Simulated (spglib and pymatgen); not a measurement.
# LaLuO3: a form to analyse

```cif
data_La4Lu4O12
_chemical_formula_sum 'La4 Lu4 O12'
_space_group_name_H-M_alt 'Pnma'
_space_group_IT_number 62
_space_group_name_Hall '-P 2ac 2n'
_cell_length_a 5.97112
_cell_length_b 8.32191
_cell_length_c 5.78623
_cell_angle_alpha 90.000
_cell_angle_beta 90.000
_cell_angle_gamma 90.000
loop_
_space_group_symop_operation_xyz
  'x, y, z'
  '-x, -y, -z'
  '-x+1/2, -y, z+1/2'
  'x+1/2, y, -z+1/2'
  'x+1/2, -y+1/2, -z+1/2'
  '-x+1/2, y+1/2, z+1/2'
  '-x, y+1/2, -z'
  'x, -y+1/2, z'
loop_
_atom_site_label
_atom_site_type_symbol
_atom_site_symmetry_multiplicity
_atom_site_Wyckoff_symbol
_atom_site_fract_x
_atom_site_fract_y
_atom_site_fract_z
_atom_site_occupancy
La1 La 4 c 0.04876 0.25000 0.98601 1
Lu1 Lu 4 b 0.00000 0.00000 0.50000 1
O1 O 8 d 0.19708 0.56177 0.19552 1
O2 O 4 c 0.45184 0.25000 0.11673 1
```

Problem. With the formal charges La +3, Lu +3, O -2, give the electrostatic site potentials and the Ewald energy per formula unit.

Solution. Ewald energy -155.49 eV per LaLuO3 (-15003 kJ/mol). Potentials: La (4c) -28.13 V, Lu (4b) -32.86 V, O (8d) 21.30 V, O (4c) 21.41 V (zero of potential: the cell average). This is the point-charge term alone, without repulsion, polarisation or covalency.

Structure: Materials Project mp-22220, relaxed with DFT. By spglib and pymatgen, symprec 0.01 Å.
